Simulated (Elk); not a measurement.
**Elk run on KI (I4mm, 2 atoms in the cell): self-consistent single point**

Method of the run: LDA (PW92), all-electron FP-LAPW, Elk's shipped species files, APW+lo basis with extra local orbitals run with Elk 10.2.4.

Input:

```
tasks
  0

rgkmax
  7.5

gmaxvr
  16.0

nxlo
  2

lorbcnd
  .true.

lmaxi
  3

swidth
  0.00183747

maxscl
  100

scale
  1.889726125

avec
    0.0000000000    3.5173250000    3.5173250000
    3.5173250000    0.0000000000    3.5173250000
    3.5173250000    3.5173250000    0.0000000000

atoms
  2
  'K.in'
  1
  0.0071080000  0.0071080000  -0.0071080000    0.0 0.0 0.0
  'I.in'
  1
  0.5000000000  0.5000000000  0.5000000000    0.0 0.0 0.0

ngridk
  3 3 3
```

Log, with long lists cut:

```
│ Elk code version 10.2.4 │

All units are atomic (Hartree, Bohr, etc.)

│ Ground-state run starting from atomic densities │

Lattice vectors :
   0.000000000       6.646780943       6.646780943
   6.646780943       0.000000000       6.646780943
   6.646780943       6.646780943       0.000000000

Unit cell volume      :    587.3055348
Brillouin zone volume :   0.4223529300

Muffin-tin inner radius fraction :   0.1000000000E-01

Nuclei treated as point charges

Species :    1 (K)
 parameters loaded from : K.in
 name : potassium
 nuclear charge    :   -19.00000000
 electronic charge :    19.00000000
 atomic mass :    71271.84084
 muffin-tin radius :    2.400000000
 number of radial points in muffin-tin :    497
 atomic positions (lattice), magnetic fields (Cartesian) :
   1 :   0.00000000  0.00000000  0.00000000    0.00000000  0.00000000  0.00000000

Species :    2 (I)
 parameters loaded from : I.in
 name : iodine
 nuclear charge    :   -53.00000000
 electronic charge :    53.00000000
 atomic mass :    231332.6970
 muffin-tin radius :    2.600000000
 number of radial points in muffin-tin :    597
 atomic positions (lattice), magnetic fields (Cartesian) :
   1 :   0.49289200  0.49289200  0.50710800    0.00000000  0.00000000  0.00000000

Total number of atoms per unit cell :    2

Spin treatment :
 spin-unpolarised

Number of Bravais lattice symmetries :   48
Number of crystal symmetries         :    8
Crystal has no inversion symmetry
Complex Hermitian eigensolver will be used

k-point grid :      3     3     3
k-point offset :    0.000000000       0.000000000       0.000000000
k-point set is reduced with full crystal symmetry group
Total number of k-points :        9

Muffin-tin radius times maximum |G+k| :    7.500000000
 using average radius
Maximum |G+k| for APW functions       :    3.000000000
Maximum (1/2)|G+k|²                   :    4.500000000
Maximum |G| for potential and density :    16.00000000
 potential will be trimmed for |G| > 2 gkmax
Constant for pseudocharge density :   10
Radial integration step length :    4

G-vector grid sizes :     48    48    48
Number of G-vectors :    40677

Maximum angular momentum used for
 APW functions                      :    8
 outer part of muffin-tin           :    6
 inner part of muffin-tin           :    3

Total nuclear charge    :   -72.00000000
Total core charge       :    46.00000000
Total valence charge    :    26.00000000
Total excess charge     :    0.000000000
Total electronic charge :    72.00000000

Effective Wigner radius, rₛ :    1.248765799

Number of empty states         :    8
Total number of valence states :   21
Total number of core states    :   46

Conduction state local-orbitals added automatically
Total number of local-orbitals :  149

Exchange-correlation functional :      3     0     0
 Perdew-Wang/Ceperley-Alder, Phys. Rev. B 45, 13244 (1992)
 gradient requirement :    0
 local density approximation (LDA)

Smearing type :    3
 Fermi-Dirac
Smearing width :   0.1837470000E-02
Effective electronic temperature (K) :    580.2271348

Mixing type :    3
 Broyden mixing, J. Phys. A: Math. Gen. 17, L317 (1984)

Kohn-Sham potential initialised from atomic data

│ Self-consistent loop started │
│ Loop number : 1 │
 total energy                :     -7721.75571387
│ Loop number : 2 │
 total energy                :     -7721.65667022
RMS change in Kohn-Sham potential (target) :   0.6391774986E-01 (  0.1000000000E-05)
Absolute change in total energy (target)   :   0.9904364905E-01 (  0.1000000000E-03)
│ Loop number : 3 │
 total energy                :     -7720.92429352
RMS change in Kohn-Sham potential (target) :   0.5790396756E-01 (  0.1000000000E-05)
Absolute change in total energy (target)   :   0.7571376102     (  0.1000000000E-03)
│ Loop number : 4 │
 total energy                :     -7718.50279593
RMS change in Kohn-Sham potential (target) :   0.3798279281E-01 (  0.1000000000E-05)
Absolute change in total energy (target)   :    2.610781995     (  0.1000000000E-03)
│ Loop number : 5 │
 total energy                :     -7715.71160745
RMS change in Kohn-Sham potential (target) :   0.1460530235E-01 (  0.1000000000E-05)
Absolute change in total energy (target)   :    3.443883980     (  0.1000000000E-03)
│ Loop number : 6 │
 total energy                :     -7714.45655641
RMS change in Kohn-Sham potential (target) :   0.3928217036E-02 (  0.1000000000E-05)
Absolute change in total energy (target)   :    2.116022031     (  0.1000000000E-03)
│ Loop number : 7 │
 total energy                :     -7714.00888708
RMS change in Kohn-Sham potential (target) :   0.1347137558E-03 (  0.1000000000E-05)
Absolute change in total energy (target)   :   0.9766748382     (  0.1000000000E-03)
│ Loop number : 8 │
 total energy                :     -7714.00598808
RMS change in Kohn-Sham potential (target) :   0.6103249928E-04 (  0.1000000000E-05)
Absolute change in total energy (target)   :   0.2470677084     (  0.1000000000E-03)
│ Loop number : 9 │
 total energy                :     -7714.00756651
RMS change in Kohn-Sham potential (target) :   0.2030233547E-04 (  0.1000000000E-05)
Absolute change in total energy (target)   :   0.6018850078E-01 (  0.1000000000E-03)
│ Loop number : 10 │
 total energy                :     -7714.00847974
RMS change in Kohn-Sham potential (target) :   0.2744787787E-05 (  0.1000000000E-05)
Absolute change in total energy (target)   :   0.1413388974E-01 (  0.1000000000E-03)
│ Loop number : 11 │
 total energy                :     -7714.00831444
RMS change in Kohn-Sham potential (target) :   0.1166401477E-05 (  0.1000000000E-05)
Absolute change in total energy (target)   :   0.3698777898E-02 (  0.1000000000E-03)
│ Loop number : 12 │
 total energy                :     -7714.00824369
RMS change in Kohn-Sham potential (target) :   0.3659272914E-06 (  0.1000000000E-05)
Absolute change in total energy (target)   :   0.9954438037E-03 (  0.1000000000E-03)
│ Loop number : 13 │
 total energy                :     -7714.00827318
RMS change in Kohn-Sham potential (target) :   0.1075065279E-06 (  0.1000000000E-05)
Absolute change in total energy (target)   :   0.2193671453E-03 (  0.1000000000E-03)
│ Loop number : 14 │
 total energy                :     -7714.00827968
RMS change in Kohn-Sham potential (target) :   0.3055936975E-07 (  0.1000000000E-05)
Absolute change in total energy (target)   :   0.4834256833E-04 (  0.1000000000E-03)
Convergence targets achieved

│ Loop number : 15 │

Energies :
 Fermi                       :     0.434520436582E-01
 sum of eigenvalues          :     -4685.56388979
 electron kinetic            :      8141.73944569
 core electron kinetic       :      7915.48276449
 Coulomb                     :     -15648.0163592
 Coulomb potential           :     -12551.9018944
 nuclear-nuclear             :     -564.257872631
 electron-nuclear            :     -17615.6150788
 Hartree                     :      2531.85659220
 Madelung                    :     -9372.06541202
 xc potential                :     -275.401441097
 exchange                    :     -201.118429600
 correlation                 :     -6.61293777056
 electron entropic           :    -0.417638905050E-11
 total energy                :     -7714.00828089

Density of states at Fermi energy :   0.5443836213E-07
 (states/Hartree/unit cell)

Estimated indirect band gap :   0.1336761263
 from k-point      1 to k-point      1
Estimated direct band gap   :   0.1336761263
 at k-point      1

Charges :
 core                        :    46.00000000
 valence                     :    26.00000000
 interstitial                :    3.448353538
 muffin-tins (core leakage)
  species :    1 (K)
   atom    1                 :    17.57426912     (  0.1158417540E-06)
  species :    2 (I)
   atom    1                 :    50.97737734     (  0.2053235802E-03)
 total in muffin-tins        :    68.55164646
 total calculated charge     :    72.00153838
 total charge                :    72.00000000
 error                       :   0.1538377180E-02

│ Self-consistent loop stopped │
```

The run converged in 15 iterations. The count includes the last loop, which Elk runs after its targets are met.

The starting cell has typed, rounded lattice constants, without a prior relaxation at this level. Its lattice was rescaled by up to half a per cent. One atom was moved a little off its site on purpose. Spin-orbit coupling is off. Values depend on the basis (sphere radii, cutoffs, local orbitals), which need not be converged.
